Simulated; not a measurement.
# 1T-SbTeCl monolayer in a perpendicular field, part 2 of 2

What dipole does a perpendicular field induce in the 1T-SbTeCl monolayer, and does the gap follow? A positive field points along +c.

Plane-wave DFT, PBE-D3(BJ), built-in PAW.

So far. Step 2 (Relaxing the slab): The lattice constant a goes from 4.120 to 4.135 Å.

**3. Single point, field 0**

A sawtooth potential applies the field, turning back in the middle of the vacuum. With the dipole correction the typed value is the field outside the slab. The induced dipole is small, so the SCF threshold is tight.

The cell differs from the one that the last finished run ended in (c 36.779 → 21.360 Å).

The input, input.yaml:

```yaml
crystal:
  lattice:
    - [4.1348436788, 0.0, 0.0]
    - [-2.0674218394, 3.5808796665, 0.0]
    - [0.0, 0.0, 21.3595912431]
  atoms:
    - { symbol: Cl, position: [0.6666666667, 0.3333333333, 0.4213563779] }
    - { symbol: Sb, position: [0.0, 0.0, 0.4963934087] }
    - { symbol: Te, position: [0.3333333333, 0.6666666667, 0.5786436221] }
kpoints:
  mp_grid: { grid: [12, 12, 1] }
  band_path:
    path: [[0, 0, 0], [0.5, 0, 0], [0.33333333, 0.33333333, 0], [0, 0, 0]]
    npoints: 16
hamiltonian:
  xc: pbe
  dispersion: d3bj
scf:
  occupations: { method: fermi_dirac, width: 0.02585 }
  convergence: { dr2_threshold: 1.0e-10 }
efield:
  axis: 3
  dipole_correction: true
  ramp_position: 0.97
  ramp_width: 0.06
  amplitude: 0
output:
  dos: { projected: true, e_range: [-6, 5] }
  write_potential: true
  write_density: true
  volumetric_format: npy
  elf: true
```

Launch:

```console
dft run input.yaml --threads 2 --pin off --max-ram 3072MiB --backend cpu --events-out ev --progress --plain --runs-dir out
```

Numbers of over 12 decimals in the logs are rounded to 6 here.

Log:

```text
[...]
Crystal: 3 atoms, lattice volume = 316.258 Å³
Basis set: ecut = 420 eV, 6107 PW (Γ)
Bands: 23, of which v1, the nominal top of the filled ones, is band 19 counted from 1 (18 counted from 0)
Symmetry: 6 space group operations
[...]
k-points: 19 of 144 (time reversal used)
[...]
SCF iter   1: F=—  HF=-14546.053197 eV  |F-HF|=—  |Δ(HF+E_count)|=         —  Δρ=1.84e-3  dr2=1.36e-1  ethr=1.77e-3  p=0.138 e·Å  D=7.88e-2 V/Å  ΔV_dip=-1.68 eV  dr2_dipole=3.84e-2  V_vac-E_F(+/−)=4.30/5.98 eV  ⟨swp⟩=10.8  Hψ=2735  notcnv=0
efield: sawtooth ramp at fractional position 0.9700 (set: `efield.ramp_position`, or a place that a band, a saddle search or an elastic batch's reference lends), width 0.0600; the density the first Hamiltonian is built on has a dipole p = 0.138 e·Å; the dipole correction subtracts the counter field D = 7.88e-2 V/Å, which shifts the + side's vacuum level by -1.68 eV against the − side's; the planar-averaged density in the ramp window peaks in size at 4.1e-6 e/Å³
[...]
SCF iter   2: F=—  HF=-14546.098369 eV  |F-HF|=—  |Δ(HF+E_count)|=   4.52e-2  Δρ=4.28e-3  dr2=5.66e-1  ethr=3.59e-4  p=0.045 e·Å  D=2.59e-2 V/Å  ΔV_dip=-0.55 eV  dr2_dipole=1.34e-1  V_vac-E_F(+/−)=4.92/5.47 eV  ⟨swp⟩=3.9  Hψ=939  notcnv=0  recentre
[...]
SCF iter  10: F=-14546.039290 eV  HF=-14546.039290 eV  |F-HF|=4.55e-11  |Δ(HF+E_count)|=  6.62e-10  Δρ=1.46e-7  dr2=9.99e-11  ethr=1.00e-12  p=0.100 e·Å  D=5.72e-2 V/Å  ΔV_dip=-1.22 eV  dr2_dipole=9.97e-12  V_vac-E_F(+/−)=4.60/5.82 eV  ⟨swp⟩=2.3  Hψ=1553  notcnv=0
SCF 1 converged in 10 iterations: F = -14546.039290 eV  dr2 = 9.99e-11
[...]
NSCF: frozen V_eff on 49 k-points
efield: sawtooth ramp at fractional position 0.9700 (kept from the solve that this one continues, or follows in the run), width 0.0600; the density the first Hamiltonian is built on has a dipole p = 0.100 e·Å; the dipole correction subtracts the counter field D = 5.72e-2 V/Å, which shifts the + side's vacuum level by -1.22 eV against the − side's; the planar-averaged density in the ramp window peaks in size at 2.2e-6 e/Å³
[...]
SCF converged after 10 iterations
Free energy (F): -14546.039290 eV
[...]
Internal energy: -14546.039290 eV  (E = F + TS)
E sigma→0 (E₀):  -14546.039290 eV
Fermi energy:    -1.629933 eV
Dipole field:    D = 0.057202 V/Å  (p = 0.099974 e·Å, saw-weighted, corrected)
Work function:   Φ+ = 4.5977 eV   Φ− = 5.8195 eV
Levels:          The Fermi level and band energies are counted from a zero that moves with the ramp; work functions are not
[...]
--- Band table (eV; the first three rows and the last of 19) ---
  k-point 0: bands = [... 15 lower, -4.5164, -2.9317, -2.8309, -2.8309, -0.8179, 0.0328, 0.0328, 2.5029]
  k-point 1: bands = [... 15 lower, -4.5172, -3.3974, -2.9060, -2.6701, -0.4469, 0.0321, 0.1512, 2.5907]
  k-point 2: bands = [... 15 lower, -4.6797, -3.9287, -3.0807, -2.5398, -0.4159, 0.4223, 0.6332, 2.8149]
  k-point 18: bands = [... 15 lower, -6.0103, -4.2653, -3.7864, -2.8386, 0.2941, 1.3582, 1.3788, 4.8114]
```

The job ended after 9.5 s (2 threads of Intel Xeon Platinum 8488C (Sapphire Rapids), shared host; peak memory 0.66 GiB; 19 s of CPU time).

Reading the cycles: dr2 is the Hartree energy of the density residual (eV), the measure of convergence; HF is the Harris–Foulkes estimate of the energy, which meets the free energy F at convergence.

This step gave:

```
gap on the k-mesh                  : 1.701 eV
dipole along the normal            : 0.09997 e·Å
gap along the path                 : 1.674 eV
smallest direct gap along the path : 2.013 eV
step between the vacuum levels     : -1.222 eV
ionisation energy, upper face      : 5.460 eV
electron affinity, upper face      : 3.786 eV
ionisation energy, lower face      : 6.681 eV
gap, the smaller of path and mesh  : 1.674 eV
```

Running mean over a fixed 2.5 Å (it still follows the layers) of the planar mean; the ramp of the sawtooth is left out. Electron's electrostatic potential energy less the Fermi level against z:

```csv
z (Å),electron's electrostatic potential energy less the Fermi level (eV)
2.97,5.82
3.41,5.82
3.86,5.82
4.15,5.82
4.60,5.82
5.04,5.82
5.49,5.82
5.93,5.81
6.23,5.80
6.67,5.72
7.12,5.35
7.56,4.21
8.01,2.60
8.45,1.12
8.75,0.141
9.20,-1.62
9.64,-3.27
10.09,-4.00
10.53,-4.10
10.83,-4.02
11.27,-3.47
11.72,-2.77
12.16,-1.76
12.61,-0.348
12.90,0.615
13.35,1.85
13.79,2.55
14.24,3.47
14.68,4.25
15.13,4.50
15.43,4.55
15.87,4.59
16.32,4.59
16.76,4.60
17.21,4.60
17.50,4.60
17.95,4.60
18.39,4.60
```

The density of states has structure finer than the step of the table below, so its rows give means over 0.2 eV, whole bins alone (the curve runs from -6 to 2.79 eV). Peaks (eV: height): -3.77: 8.28, -2.39: 15.7, -2.17: 25.9, -0.90: 8.65, 1.66: 7.53, 1.99: 9.98, 2.44: 11.7.

The density of states by energy, zero at the Fermi level of the run, which the smearing sets inside the gap; means over each step:

```csv
energy (eV),density of states (states/eV a cell)
-5.4,0
-5.2,0.386
-5.0,2.29
-4.8,2.80
-4.6,1.52
-4.4,2.16
-4.2,2.81
-4.0,3.63
-3.8,5.22
-3.6,3.26
-3.4,2.35
-3.2,1.88
-3.0,1.02
-2.8,0.0602
-2.6,1.93
-2.4,5.99
-2.2,5.68
-2.0,3.20
-1.8,1.79
-1.6,2.06
-1.4,2.37
-1.2,3.19
-1.0,3.55
-0.8,0.649
-0.6,0
-0.4,0
-0.2,0
0.0,0
0.2,0
0.4,0
0.6,0
0.8,0.0121
1.0,0.114
1.2,0.714
1.4,2.02
1.6,2.88
1.8,2.71
2.0,5.19
2.2,1.63
2.4,4.59
2.6,2.67
```

Projected DOS per atom over height of the atomic layer and energy from the Fermi level. Layers: Cl Sb Te from below.

Ten even steps from '0' (0.00 states/eV) to '9' (2.71 states/eV), each cell a mean:
```
184
053
173
031
000
000
000
000
000
224
224
114
619
404
200
610
942
531
321
221
000
000
```
Columns: height of the atomic layer (Å) from 9 to 12.4; rows upwards: energy from the Fermi level (eV) from -5.96 to 2.77.

The electronic bands at the labelled points (eV, zero at the Fermi level of the run, which the smearing sets inside the gap):

```csv
point,band 16,band 17,band 18,band 19,band 20,band 21,band 22,band 23
Γ,-2.89,-1.30,-1.20,-1.20,0.81,1.66,1.66,4.13
halfway,-3.41,-2.42,-1.64,-1.04,1.26,2.32,2.73,4.67
M,-3.76,-2.32,-1.94,-1.78,1.61,2.62,2.65,4.31
halfway,-3.94,-2.49,-2.20,-1.34,2.13,2.46,2.86,4.85
K,-4.38,-2.64,-2.16,-1.21,1.92,2.99,3.01,6.44
halfway,-3.32,-2.41,-2.05,-0.91,1.88,1.98,2.87,4.87
Γ,-2.89,-1.30,-1.20,-1.20,0.81,1.66,1.66,4.13
```

Electrostatic potential energy in the ca plane at fractional y = 0.000, with atoms of Sb within 0.2 Å of it. With pseudopotentials it is smooth inside the atoms' cores, unlike the true potential.

Ten even steps from '0' (-27 eV) to '9' (4 eV), each cell a mean:
```
99999999999999987300001689999999999999999999
99999999999999998510004789999999999999999999
99999999999999998764357888999999999999999999
99999999999999999887788878899999999999999999
99999999999999998998888777789999999999999999
99999999999999988999888766789999999999999999
99999999999999999888888777889999999999999999
99999999999999999876667888899999999999999999
99999999999999998631126789999999999999999999
99999999999999997400002689999999999999999999
99999999999999987200001689999999999999999999
```
Columns run along c (16.0 Å, from fractional 0.16 to 0.91 of the cell; values clipped at the 3rd and 97th percentile), rows up along a (4.1 Å). Atoms in or near the plane, at fractional coordinates: Sb at (0.50, 0.00).

Valence density in the ca plane at fractional y = 0.000, with atoms of Sb within 0.2 Å of it. It is the smooth field of the valence electrons, not physical close to the nuclei.

Ten steps, logarithmic in the rise over the least value, from '0' (0 e/Å³) to '9' (19 e/Å³), each cell a mean:
```
00000000000000000000024797421000000000000000
00000000000000000000013454311000000000000000
00000000000000000000011222211100000000000000
00000000000000000001111111111110000000000000
00000000000000000011111000111211000000000000
00000000000000000011111000112211000000000000
00000000000000000001111011111111000000000000
00000000000000000000111111111110000000000000
00000000000000000000012343211100000000000000
00000000000000000000013676421000000000000000
00000000000000000000125898521000000000000000
```
Columns run along c (16.0 Å, from fractional 0.08 to 0.83 of the cell), rows up along a (4.1 Å). Atoms in or near the plane, at fractional coordinates: Sb at (0.50, 0.00).

ELF in the ca plane at fractional y = 0.000, with atoms of Sb within 0.2 Å of it. It is the smooth field of the valence electrons, not physical close to the nuclei.

Ten even steps from '0' (0.00) to '9' (0.73), each cell a mean:
```
00000000000000026630014321000000000000000000
00000000000000013553344432210000000000000000
00000000000012222345555666543100000000000000
00000000000135665323456788876310000000000000
00000000000257998521246888998521000000000000
00000000001258999521137888998631000000000000
00000000000246886322246888987420000000000000
00000000000023443234456777764210000000000000
00000000000000112454445544321000000000000000
00000000000000015641134421100000000000000000
00000000000000026620014321000000000000000000
```
Columns run along c (16.0 Å, from fractional 0.16 to 0.91 of the cell), rows up along a (4.1 Å). Atoms in or near the plane, at fractional coordinates: Sb at (0.50, 0.00).

The gap is 1.67 eV, with the valence edge 5.46 eV and the conduction edge 3.79 eV under the upper vacuum level. Spin-orbit coupling, left out in this run, matters for the bands of elements this heavy.

**4. Single point, field 0.1 V/Å**

input.yaml: that of step 3 with these lines changed.

```diff
@@ -25,5 +25,4 @@
   ramp_width: 0.06
-  amplitude: 0
+  amplitude: 0.1
 output:
-  dos: { projected: true, e_range: [-6, 5] }
   write_potential: true
@@ -31,2 +30 @@
   volumetric_format: npy
-  elf: true
```

Log:

```text
[...]
Crystal: 3 atoms, lattice volume = 316.258 Å³
Basis set: ecut = 420 eV, 6107 PW (Γ)
Bands: 23, of which v1, the nominal top of the filled ones, is band 19 counted from 1 (18 counted from 0)
Symmetry: 6 space group operations
[...]
k-points: 19 of 144 (time reversal used)
[...]
--- Band table (eV; the first three rows and the last of 19) ---
  k-point 0: bands = [... 15 lower, -4.5080, -2.8999, -2.8038, -2.8038, -0.7922, 0.0578, 0.0578, 2.7406]
  k-point 1: bands = [... 15 lower, -4.5071, -3.3667, -2.8794, -2.6438, -0.4209, 0.0583, 0.1763, 2.8276]
  k-point 2: bands = [... 15 lower, -4.6678, -3.9010, -3.0551, -2.5146, -0.3905, 0.4477, 0.6627, 3.0336]
  k-point 18: bands = [... 15 lower, -5.9930, -4.2503, -3.7598, -2.8173, 0.3220, 1.3873, 1.4088, 4.8633]
[key lines of the parts left out:]
SCF converged after 13 iterations
Free energy (F): -14546.051433 eV
Fermi energy:    -1.604744 eV
Dipole field:    D = 0.081752 V/Å  (p = 0.142883 e·Å, saw-weighted, corrected)
```

Elapsed: 10 s, on 2 threads; peak memory 0.61 GiB.

The dipole is 0.143 e·Å, 0.0429 e·Å from its value without field, and the gap 1.675 eV.

**5. Single point, field -0.1 V/Å**

input.yaml: that of step 4 with these lines changed.

```diff
@@ -25,3 +25,3 @@
   ramp_width: 0.06
-  amplitude: 0.1
+  amplitude: -0.1
 output:
```

Log:

```text
[...]
Crystal: 3 atoms, lattice volume = 316.258 Å³
Basis set: ecut = 420 eV, 6107 PW (Γ)
Bands: 23, of which v1, the nominal top of the filled ones, is band 19 counted from 1 (18 counted from 0)
Symmetry: 6 space group operations
[...]
k-points: 19 of 144 (time reversal used)
[...]
--- Band table (eV; the first three rows and the last of 19) ---
  k-point 0: bands = [... 15 lower, -4.5260, -2.9645, -2.8588, -2.8588, -0.8446, 0.0069, 0.0069, 2.2339]
  k-point 1: bands = [... 15 lower, -4.5285, -3.4290, -2.9335, -2.6973, -0.4740, 0.0048, 0.1252, 2.3223]
  k-point 2: bands = [... 15 lower, -4.6927, -3.9573, -3.1071, -2.5658, -0.4425, 0.3961, 0.6023, 2.5598]
  k-point 18: bands = [... 15 lower, -6.0285, -4.2812, -3.8139, -2.8608, 0.2652, 1.3280, 1.3477, 4.7519]
[key lines of the parts left out:]
SCF converged after 14 iterations
Free energy (F): -14546.031442 eV
Fermi energy:    -1.656020 eV
Dipole field:    D = 0.032597 V/Å  (p = 0.056971 e·Å, saw-weighted, corrected)
```

The job ended after 11 s (2 threads; peak memory 0.61 GiB; 21 s of CPU time).

The dipole is 0.0570 e·Å, -0.0430 e·Å from its value without field, and the gap 1.672 eV.

**6. Response, atoms held**

This step: plane-wave DFT, PBE-D3(BJ), built-in PAW; response to a field along the normal, atoms held.

The dipoles give the slope, and the difference of two potentials shows where the field is screened.

This step gave:

| Item | Value |
| --- | --- |
| equivalent conductor thickness p/(ε₀AE) | 5.250 Å |
| distance between the outer atoms | 3.360 Å |

The dipole of the cell by applied field:

```csv
applied field (V/Å),dipole of the cell (e·Å)
-0.1000,0.0570
0.0000,0.1000
0.1000,0.143
```

Local field over the applied field, running mean. From the potentials at -0.1 and 0.1 V/Å; running mean over 2.5 Å. Local field over applied field against z:

z (Å), local field over applied field and a bar:
```
     4.00      1.000 ##############################
     4.30      1.000 ##############################
     4.75      0.999 ##############################
     5.04      0.999 ##############################
     5.49      0.996 ##############################
     5.78      0.992 ##############################
     6.23      0.977 #############################
     6.53      0.956 #############################
     6.82      0.920 ############################
     7.27      0.830 #########################
     7.56      0.749 ######################
     8.01      0.609 ##################
     8.31      0.510 ###############
     8.75      0.362 ##########
     9.05      0.274 ########
     9.34      0.201 #####
     9.79      0.122 ###
    10.09      0.085 ##
    10.53      0.047 #
    10.83      0.033 
    11.27      0.025 
    11.57      0.028 
    12.01      0.054 #
    12.31      0.097 ##
    12.61      0.165 ####
    13.05      0.300 ########
    13.35      0.403 ############
    13.79      0.562 #################
    14.09      0.665 ####################
    14.54      0.801 ########################
    14.83      0.871 ##########################
    15.13      0.921 ############################
    15.57      0.965 #############################
    15.87      0.980 #############################
    16.32      0.992 ##############################
    16.61      0.996 ##############################
    17.06      0.998 ##############################
    17.35      0.999 ##############################
```

Electrons, planar mean, per unit field. The induced electron density by z:

z (Å), induced electron density (e/Å³ per V/Å) and a bar from the least value:
```
     4.00    0.00000 ###############
     4.30    0.00000 ###############
     4.75    0.00000 ###############
     5.04    0.00000 ###############
     5.49    0.00001 ###############
     5.78    0.00003 ###############
     6.23    0.00010 ################
     6.53    0.00020 ################
     6.82    0.00039 #################
     7.27    0.00099 ####################
     7.56    0.00172 #######################
     8.01    0.00304 ##############################
     8.31    0.00314 ##############################
     8.75    0.00194 ########################
     9.05    0.00131 #####################
     9.34    0.00100 ####################
     9.79    0.00027 ################
    10.09   -0.00008 ###############
    10.53    0.00038 #################
    10.83    0.00075 ###################
    11.27    0.00037 #################
    11.57   -0.00017 ##############
    12.01   -0.00034 #############
    12.31   -0.00072 ############
    12.61   -0.00118 #########
    13.05   -0.00210 #####
    13.35   -0.00317 
    13.79   -0.00303 #
    14.09   -0.00223 ####
    14.54   -0.00115 ##########
    14.83   -0.00068 ############
    15.13   -0.00040 #############
    15.57   -0.00017 ##############
    15.87   -0.00009 ###############
    16.32   -0.00004 ###############
    16.61   -0.00002 ###############
    17.06   -0.00001 ###############
    17.35    0.00000 ###############
```

The smaller of the gaps on the path and on the k-mesh, counted as 0 under 0.03 eV. The gap stays at 1.67 eV for applied field from -0.1 to 0.1 V/Å.

By hand: between -0.1 and 0.1 V/Å the dipole changes by 0.08591 e·Å, a slope of 0.4296 e·Å²/V. A perfect conductor of thickness t has p = ε₀AEt, so t = 180.95 × 0.4296 / 14.806 = 5.25 Å (e/ε₀ = 180.95 V·Å, A in Å²).

The induced dipole is that of a conductor 5.25 Å thick.

**7. Summary of results**

```yaml
gap_without_field: 1.67 eV
ionisation_energy_upper_face: 5.46 eV
electron_affinity_upper_face: 3.79 eV
step_between_the_vacuum_levels: -1.22 eV
equivalent_conductor_thickness_atoms_held: 5.25 Å
```

What this shows: The induced dipole equals that of a perfect conductor 5.25 Å thick, while the outer atoms lie 3.36 Å apart; an out-of-plane ε follows only once a thickness t is chosen, by 1 − 1/ε = 5.25 Å / t. The two faces differ: the vacuum level above lies 1.22 eV lower than the one below. The gap stays within 0.01 eV of 1.67 eV over the fields run, up to 0.1 V/Å in size. Semilocal functionals give gaps that are too small, and excitons are not included. Spin-orbit coupling is left out, which matters for the bands of elements this heavy.

[Logs are printed without paths, hosts, clocks, repeated set-up lines and the standing remarks that a program may print on its own settings, such as how far it seeks lower states.]

[Hosts, paths, dates, database ids (printed as entryN), source tags and the programs' standing remarks are cut or masked in the printed files.]

[Maps of the electrostatic potential energy from the program leave out the sawtooth potential of an applied field or a dipole correction, so their vacuum need not be flat; planar profiles and work functions include it.]

[The density of states shown here was stored with 400 of the rows of the run's finer table, so its peaks can read low, often by over a quarter, or be missed, and its means over a window can be off by a tenth or more.]
